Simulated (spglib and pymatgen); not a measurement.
The cell below is in an arbitrary setting: basis, origin, orientation and order of atoms are not standard.

```
Sm4MgIr
1.0
    5.89560   -15.41360    -4.53854
    7.65789     4.99142     3.75333
  -15.06070    17.30947     7.70898
Ir Mg Sm
4 4 16
Cartesian
 -2.81413   0.75721   2.45881
  5.69540   1.85704   2.29993
  8.83059  -5.95636   0.63612
  2.36452  -0.31403   0.66738
  1.14463   3.74676   3.41387
  5.65631  -8.97798  -1.87688
 -1.27119  11.15094   7.40195
 -6.51408   7.73361   4.83227
  2.33945   6.64837   5.13274
 -4.00072   9.44669   6.33176
 -2.37934   3.57265   2.81994
  4.70617   3.96816   3.96893
 -7.19702  11.18394   5.65113
 -3.43292   6.85211   3.72344
  4.95246  -0.86798   1.78177
 -5.89690   4.30029   4.03676
 -0.54804   8.73248   5.13739
  7.29688  -3.53550   0.54591
 -4.31719  13.06101   7.06261
  8.46737  -0.35804   2.03966
  3.69436  -3.46909  -0.29971
  2.75495   0.82362   4.01573
 -0.07189   0.85382   1.62708
 -1.01230   5.15107   5.94710
```

Task: What is the symmetry of this crystal? Give space group, standard cell and sites.

Result: Cubic, point group -43m, Pearson symbol cF96; the primitive cell holds 24 atoms. Sites, in one of the equivalent choices of origin:

Space group F-43m (No. 216); a = b = c = 13.975 Å, α = β = γ = 90.00°

```csv
atom,site,symmetry,x,y,z
Sm,16e,.3m,0.6541,0.6541,0.6541
Sm,24f,2.mm,0.0000,0.0000,0.1880
Sm,24g,2.mm,0.0616,0.2500,0.2500
Mg,16e,.3m,0.4212,0.4212,0.4212
Ir,16e,.3m,0.8587,0.8587,0.8587
```

The structure is the DFT-relaxed one (GGA, GGA+U or r2SCAN) of Materials Project entry mp-1208958. Worked out with spglib and pymatgen to 0.01 Å.
